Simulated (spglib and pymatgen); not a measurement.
# CsV₃B₂P₄H₈O₂₂: a form to analyse

This cell was written in a non-standard basis with a shifted origin.

```xyz
40
Lattice="-7.2615 -5.8329 -8.2622 -9.9612 -15.8212 -1.3368 -11.0407 -15.5648 3.6727" Properties=species:S:1:pos:R:3 pbc="T T T"
B    -15.1729   -17.2747    -6.1049
B    -21.8330   -27.8527    -6.9987
Cs   -12.9826   -14.7813    -8.3882
H    -18.4526   -23.7619    -3.5220
H     -8.6656   -12.6792     0.6876
H    -13.6780   -20.6404     0.0149
H    -11.2918   -15.5327    -1.3194
H    -17.6357   -22.4645    -3.4124
H    -12.1086   -16.8300    -1.4291
H    -16.0663   -18.6541    -4.8563
H    -21.0788   -26.6153    -5.5290
O    -10.0606   -12.8790    -0.0340
O    -19.4300   -25.9304    -1.9793
O    -11.5100   -13.3643    -5.1194
O    -15.0274   -18.3049    -7.1643
O    -18.2344   -25.9302     0.2780
O    -15.6932   -20.0775    -4.2719
O    -11.6457   -16.1630    -1.9980
O    -13.8608   -17.0982    -5.4349
O    -10.8039   -11.5967    -6.5974
O    -17.1158   -21.9380    -5.2130
O    -12.6285   -17.3565     0.3716
O    -13.5118   -18.4428    -3.2913
O    -18.9404   -27.6979     1.7560
O    -14.7169   -20.9897     2.3228
O    -15.8835   -22.1964     0.5935
O    -14.0511   -19.2170    -0.5695
O    -10.3143   -13.3641    -2.8622
O    -18.0987   -23.1316    -2.8434
O    -16.2325   -20.8518    -1.5501
O    -18.5622   -24.2353    -5.4071
O    -11.1822   -15.0593     0.5657
O    -19.6837   -26.4155    -4.8075
P    -12.9747   -18.1994    -4.7073
P    -10.1915   -13.7790    -4.3338
P     -8.5121    -9.9507    -4.1803
P    -15.6901   -21.3515    -5.1436
V    -18.5029   -22.5637    -6.5518
V    -19.8528   -27.5579    -3.0891
V    -14.8722   -19.6473    -2.4207
```

Q: Find the space group, the conventional cell and the occupied Wyckoff positions.

A: Monoclinic, point group 2/m, Pearson symbol mS80; the primitive cell holds 40 atoms. Sites, in one of the equivalent choices of origin:

Space group C2/m (No. 12); a = 9.679 Å, b = 18.744 Å, c = 5.131 Å, α = 90.00°, β = 110.56°, γ = 90.00°

```json
[
 {"atom": "Cs", "site": "2c", "symmetry": "2/m", "x": "0.5000", "y": "0.5000", "z": "0.5000"},
 {"atom": "V", "site": "4f", "symmetry": "-1", "x": "0.2500", "y": "0.2500", "z": "0.5000"},
 {"atom": "V", "site": "2b", "symmetry": "2/m", "x": "0.0000", "y": "0.5000", "z": "0.0000"},
 {"atom": "B", "site": "4g", "symmetry": "2", "x": "0.0000", "y": "0.1657", "z": "0.0000"},
 {"atom": "H", "site": "8j", "symmetry": "1", "x": "0.4715", "y": "0.2516", "z": "0.2419"},
 {"atom": "H", "site": "8j", "symmetry": "1", "x": "0.3566", "y": "0.0410", "z": "0.4678"},
 {"atom": "P", "site": "8j", "symmetry": "1", "x": "0.2850", "y": "0.1397", "z": "0.0220"},
 {"atom": "O", "site": "8j", "symmetry": "1", "x": "0.0500", "y": "0.2120", "z": "0.2507"},
 {"atom": "O", "site": "8j", "symmetry": "1", "x": "0.1235", "y": "0.1180", "z": "0.0064"},
 {"atom": "O", "site": "8j", "symmetry": "1", "x": "0.2174", "y": "0.3395", "z": "0.2687"},
 {"atom": "O", "site": "8j", "symmetry": "1", "x": "0.3407", "y": "0.2003", "z": "0.2373"},
 {"atom": "O", "site": "8j", "symmetry": "1", "x": "0.3811", "y": "0.0726", "z": "0.1252"},
 {"atom": "O", "site": "4i", "symmetry": "m", "x": "0.3464", "y": "0.0000", "z": "0.5818"}
]
```

Structure: Materials Project mp-1200471, relaxed with DFT. Analysis: spglib and pymatgen, 0.01 Å.
